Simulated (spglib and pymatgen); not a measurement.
Space group R3m, hexagonal axes (No. 160); a = b = 3.424 Å, c = 25.317 Å, α = β = 90.00°, γ = 120.00°

```json
[
 {"atom": "Lu", "site": "3a", "symmetry": "3m", "x": "0.0000", "y": "0.0000", "z": "0.0015"},
 {"atom": "Ga", "site": "3a", "symmetry": "3m", "x": "0.0000", "y": "0.0000", "z": "0.7863"},
 {"atom": "Co", "site": "3a", "symmetry": "3m", "x": "0.0000", "y": "0.0000", "z": "0.2158"},
 {"atom": "O", "site": "3a", "symmetry": "3m", "x": "0.0000", "y": "0.0000", "z": "0.2948"},
 {"atom": "O", "site": "3a", "symmetry": "3m", "x": "0.0000", "y": "0.0000", "z": "0.7100"},
 {"atom": "O", "site": "3a", "symmetry": "3m", "x": "0.0000", "y": "0.0000", "z": "0.1217"},
 {"atom": "O", "site": "3a", "symmetry": "3m", "x": "0.0000", "y": "0.0000", "z": "0.8635"}
]
```

Task: List all atoms of the conventional cell.

Result: 21 atoms, in fractional coordinates:

```csv
atom,x,y,z
Lu,0.0000,0.0000,0.0015
Lu,0.3333,0.6667,0.6682
Lu,0.6667,0.3333,0.3348
Ga,0.0000,0.0000,0.7863
Ga,0.3333,0.6667,0.4530
Ga,0.6667,0.3333,0.1196
Co,0.0000,0.0000,0.2158
Co,0.3333,0.6667,0.8825
Co,0.6667,0.3333,0.5491
O,0.0000,0.0000,0.2948
O,0.3333,0.6667,0.9615
O,0.6667,0.3333,0.6281
O,0.0000,0.0000,0.7100
O,0.3333,0.6667,0.3767
O,0.6667,0.3333,0.0433
O,0.0000,0.0000,0.1217
O,0.3333,0.6667,0.7884
O,0.6667,0.3333,0.4550
O,0.0000,0.0000,0.8635
O,0.3333,0.6667,0.5302
O,0.6667,0.3333,0.1968
```

Structure: Materials Project mp-1222272, relaxed with DFT. Analysis: spglib and pymatgen, 0.01 Å.
